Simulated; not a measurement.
DFT, PBE, plane waves, the program's default PAW files: Al(100) slab of 4 layers, 2x2, N adatom, atoms displaced (Al16N), unrelaxed, 17 atoms. Basis and mesh were picked for this test and aren't claimed converged.

cell: 5.73, 5.73, 27.68 Å; 90, 90, 90°
distance to the nearest atom: 2.07 to 2.83 Å
task: single point
k mesh: 4×4×1
hamiltonian.xc: pbe
kind of files: paw
scf.occupations.method: fermi_dirac
scf.occupations.width: 0.1 eV
output.forces: true
binding of workers (--pin): off
k-point pools (--kpoint-pools): 1
memory maximum (--max-ram): 8GiB
accuracy: medium (default)
basis.precision: auto (default)
basis.xc_grid: 2 (default)
scf.eigensolver.kind: auto (default)
scf.convergence.dr2_threshold: 1e-07 (default)
scf.lower_state_search: light (default)
k-points after symmetry: 10
bands at the start: 44
electrons: 53
plane waves at Γ: 17825
cutoff (eV): 420
FFT grid: 40×40×192
symmetry operations: 1

Settings of this run: scf.mixing.algorithm = anderson, scf.mixing.preconditioner = auto, scf.mixing.ndim = 1, scf.algorithm = auto; 4 threads.

```tsv
iteration	dr2 (eV)	Hψ
1	1.59e0	2697
2	2.17e-2	542
3	2.91e-2	830
4	2.07e-2	580
5	2.05e-2	633
6	1.96e-2	622
7	1.88e-2	596
8	1.85e-2	645
9	1.81e-2	627
10	1.80e-2	621
11	1.77e-2	588
12	1.78e-2	646
13	1.75e-2	690
14	1.72e-2	634
15	1.65e-2	598
16	1.62e-2	619
17	1.58e-2	618
18	1.57e-2	601
19	1.54e-2	647
20	1.52e-2	626
21	1.49e-2	630
22	1.47e-2	656
23	1.44e-2	602
24	1.44e-2	621
25	1.42e-2	645
26	1.42e-2	633
27	1.41e-2	615
28	1.42e-2	681
29	1.40e-2	622
30	1.39e-2	583
31	1.36e-2	1487
32	4.06e-3	4081
33	3.04e-5	2373
34	1.03e-7	2174
35	1.26e-9	1494
36	1.26e-9	1599
```

It converged after 36 SCF iterations (all cycles of the run, searches included).

**Question.** Which change of one setting makes this cycle converge in far fewer steps?

**Answer.** Several could match; the one computed here: scf.mixing.ndim = not set (8 SCF iterations (all cycles of the run, searches included)) or scf.mixing.ndim = 4 (8 SCF iterations (all cycles of the run, searches included)) or scf.mixing.ndim = 16 (8 SCF iterations (all cycles of the run, searches included)), all else kept. The first change moves the result by: energy under 0.001 meV/atom, forces (largest component) 0.031 meV/Å. Counts are of single runs.

Keys are those of the program.
